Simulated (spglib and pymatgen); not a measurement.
Space group P4/n, origin choice 1 (No. 85); a = b = 8.8946 Å, c = 8.8538 Å, α = β = γ = 90.00°

```tsv
atom	site	symmetry	x	y	z
Zr	2c	4..	0.5000	0.0000	0.2559
Zr	8g	1	0.1034	0.2039	0.2662
Ni	2a	-4..	0.0000	0.0000	0.0000
Sb	8g	1	0.2732	0.0841	0.0010
Sb	2c	4..	0.0000	0.5000	0.3927
Sb	8g	1	0.0979	0.1979	0.6150
```

Q: List the strongest reflections for Mo Kα radiation (λ = 0.71073 Å).

A: Simulated powder pattern, Mo Kα, λ = 0.71073 Å (kinematic, ideal powder, no thermal factors, no anomalous dispersion; the 30 strongest lines at most, above 1 %, up to 2θ = 45°):

| 2θ (°) | I/Imax (%) | hkl |
|---|---|---|
| 13.80 | 33 | (122)+(212) |
| 13.83 | 30 | (003) |
| 14.52 | 19 | (310)+(130) |
| 15.24 | 100 | (311)+(131) |
| 17.22 | 56 | (312)+(132) |
| 17.25 | 63 | (123)+(213) |
| 20.59 | 50 | (240)+(420) |
| 21.17 | 4.4 | (124)+(214) |
| 23.15 | 6.2 | (005) |
| 23.58 | 13 | (314)+(134) |
| 24.87 | 13 | (432)+(502) |
| 24.89 | 20 | (243)+(423) |
| 25.38 | 10 | (125)+(215) |
| 26.98 | 35 | (503)+(433) |
| 29.27 | 16 | (620)+(260) |
| 29.77 | 8.7 | (126)+(216) |
| 31.17 | 8.3 | (245)+(425) |
| 31.56 | 16 | (316)+(136) |
| 32.51 | 7.4 | (623)+(263) |
| 32.82 | 5.8 | (170)+(550) |
| 32.90 | 9.1 | (435)+(505) |
| 33.16 | 15 | (551)+(171) |
| 34.16 | 9.5 | (552)+(172) |
| 34.17 | 8.4 | (363)+(633) |
| 36.47 | 9.0 | (506)+(436) |
| 37.65 | 3.6 | (625)+(265) |
| 40.23 | 9.6 | (743)+(813) |
| 41.87 | 4.2 | (480)+(840) |
| 43.12 | 7.1 | (248)+(428) |
| 43.58 | 8.0 | (556)+(176) |

Structure: Materials Project mp-1192450, relaxed with DFT. (spglib and pymatgen; tolerance 0.01 Å.)
